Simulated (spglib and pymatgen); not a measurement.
Simulated powder pattern, Co Kα, λ = 1.79026 Å (kinematic, ideal powder, no thermal factors, no anomalous dispersion; the 14 strongest lines at most, above 1 %, up to 2θ = 90°):

```
2θ (°)  I/Imax (%)
------  ----------
23.40           20
27.49           99
27.52          100
31.39           69
33.19           24
34.75           59
37.89           23
39.73           25
40.65           19
41.55           46
42.75           14
51.15           16
54.01           21
57.51           19
```

**Question.** Which structure gives this pattern?
(A) KPH2O4, P2/c (No. 13), a = 7.5435 Å, b = 7.3677 Å, c = 10.3092 Å, α = γ = 90.00°, β = 133.04°
(B) Na2PHO4, P2₁/c (No. 14), a = 5.5068 Å, b = 6.9273 Å, c = 11.0807 Å, α = γ = 90.00°, β = 116.32°
(C) KPH2O4, P-1 (No. 2), a = 7.0697 Å, b = 7.3049 Å, c = 7.3910 Å, α = 88.08°, β = 86.93°, γ = 87.80°
(D) KPH2O4, P2₁/c (No. 14), a = 6.2009 Å, b = 4.5595 Å, c = 14.4859 Å, α = γ = 90.00°, β = 92.03°

**Answer.** A, KPH2O4, P2/c (No. 13), a = 7.5435 Å, b = 7.3677 Å, c = 10.3092 Å, α = γ = 90.00°, β = 133.04°

Other candidates: Na2PHO4, DFT-relaxed, Materials Project mp-703305; KPH2O4, DFT-relaxed, Materials Project mp-24263; KPH2O4, DFT-relaxed, Materials Project mp-24262.

Coordinates from mp-699437 of the Materials Project (computed, not measured). (spglib and pymatgen; tolerance 0.01 Å.)
